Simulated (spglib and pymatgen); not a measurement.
**K$_{2}$TcH$_{9}$ structure problem**

The cell below is in an arbitrary setting: basis, origin, orientation and order of atoms are not standard.

```cif
data_H27K6Tc3
_chemical_formula_sum 'H27 K6 Tc3'
_space_group_name_H-M_alt 'P 1'
_space_group_IT_number 1
_cell_length_a 10.99513
_cell_length_b 16.46008
_cell_length_c 17.36421
_cell_angle_alpha 161.429
_cell_angle_beta 29.574
_cell_angle_gamma 138.462
loop_
_space_group_symop_operation_xyz
  'x, y, z'
loop_
_atom_site_label
_atom_site_type_symbol
_atom_site_fract_x
_atom_site_fract_y
_atom_site_fract_z
_atom_site_occupancy
H1 H 0.67485 0.65474 0.23050 1
H2 H 0.05865 0.11314 0.62830 1
H3 H 0.05865 0.32534 0.06510 1
H4 H 0.15165 0.96114 0.04210 1
H5 H 0.78005 0.43074 0.12530 1
H6 H 0.05865 0.88854 0.62830 1
H7 H 0.07295 0.29914 0.33240 1
H8 H 0.78005 0.28634 0.12530 1
H9 H 0.65585 0.79294 0.46790 1
H10 H 0.65585 0.48514 0.46790 1
H11 H 0.24165 0.31194 0.66370 1
H12 H 0.15165 0.38434 0.46530 1
H13 H 0.77245 0.08754 0.42130 1
H14 H 0.67485 0.16754 0.23050 1
H15 H 0.98205 0.70974 0.14170 1
H16 H 0.77245 0.51074 0.84450 1
H17 H 0.98205 0.27294 0.70490 1
H18 H 0.55065 0.47324 0.85470 1
H19 H 0.77245 0.21394 0.42130 1
H20 H 0.05865 0.54994 0.06510 1
H21 H 0.07295 0.12504 0.33240 1
H22 H 0.65585 0.04834 0.03110 1
H23 H 0.65585 0.35614 0.03110 1
H24 H 0.98205 0.24214 0.14170 1
H25 H 0.98205 0.80534 0.70490 1
H26 H 0.77245 0.63714 0.84450 1
H27 H 0.24165 0.94354 0.66370 1
K1 K 0.49015 0.29914 0.91520 1
K2 K 0.49015 0.70784 0.91520 1
K3 K 0.37425 0.06144 0.53110 1
K4 K 0.16115 0.53684 0.74420 1
K5 K 0.16115 0.79914 0.74420 1
K6 K 0.71625 0.89044 0.68910 1
Tc1 Tc 0.89885 0.46581 0.00650 1
Tc2 Tc 0.89885 0.29914 0.50650 1
Tc3 Tc 0.89885 0.13248 0.00650 1
```

Problem. Reduce this cell to its standard setting and name the space group.

Solution. Hexagonal, point group -6m2, Pearson symbol hP36; the primitive cell holds 36 atoms. Sites, in one of the equivalent choices of origin:

Space group P-62m (No. 189); a = 9.5032 Å, b = 9.5032 Å, c = 5.5301 Å, α = 90.00°, β = 90.00°, γ = 120.00°

```csv
atom,site,symmetry,x,y,z
K,3g,m2m,0.7377,0.7377,0.5000
K,3f,m2m,0.0000,0.5913,0.0000
Tc,1a,-62m,0.0000,0.0000,0.0000
Tc,2d,-6..,0.3333,0.6667,0.5000
H,6i,..m,0.1264,0.1264,0.2116
H,3f,m2m,0.0000,0.1741,0.0000
H,12l,1,0.2246,0.5324,0.2816
H,6k,m..,0.1444,0.6316,0.5000
```

The structure is the DFT-relaxed one (GGA, GGA+U or r2SCAN) of Materials Project entry mp-1211633. Worked out with spglib and pymatgen to 0.01 Å.
